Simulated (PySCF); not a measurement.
Gas-phase reaction: S2 + 2 Al = 2 AlS

Energies from PySCF, thermal terms from the rigid-rotor harmonic-oscillator model, ideal gas at 1 bar. 'Table' is the NASA 1993 thermochemical table (part measured, part estimated). After a fit of one offset per element over all species, the range-separated, M06-2X, PBE0/def2-QZVP and CCSD(T)/def2-TZVPP enthalpies, where run, lie to one side of the table for AlS (-48 kJ/mol): a fault of the table's entry, another state or a shared error of the levels is possible; this was not checked at source. † marks an energy on the PBE0/def2-TZVP geometry and frequencies; other levels use their own. 6-31G* has spherical d functions here. Open shells (unrestricted): S2 (multiplicity 3), Al (multiplicity 2), AlS (multiplicity 2). Spin-orbit splitting is ignored; it lowers the true energy and changes the entropy of Al. B3LYP is the form with VWN-RPA correlation. For this reaction the table lies outside the span of B3LYP, CCSD(T), M06-2X, MP2, PBE0, r2SCAN, ωB97M-V, ωB97X-V in their largest bases here; which side is off was not settled. The table's entry may be an old estimate for S2, AlS (not checked at source).

```tsv
level	ΔH°(298 K), kJ
table	-310.8
B3LYP/6-31G*	-362.6
BLYP/def2-TZVP†	-358.9
HF/6-31G*	___
PBE/def2-SVP	-388.9
PBE/def2-TZVP†	___
PBE0/def2-QZVP†	___
LDA/def2-TZVP†	-422.7
ωB97M-V/def2-TZVP†	___
```

Q: What belongs in the gaps?

A: 
- HF/6-31G*, ΔH°(298 K), kJ: -294.3
- PBE/def2-TZVP†, ΔH°(298 K), kJ: -377.1
- PBE0/def2-QZVP†, ΔH°(298 K), kJ: -368.5
- ωB97M-V/def2-TZVP†, ΔH°(298 K), kJ: -380.2
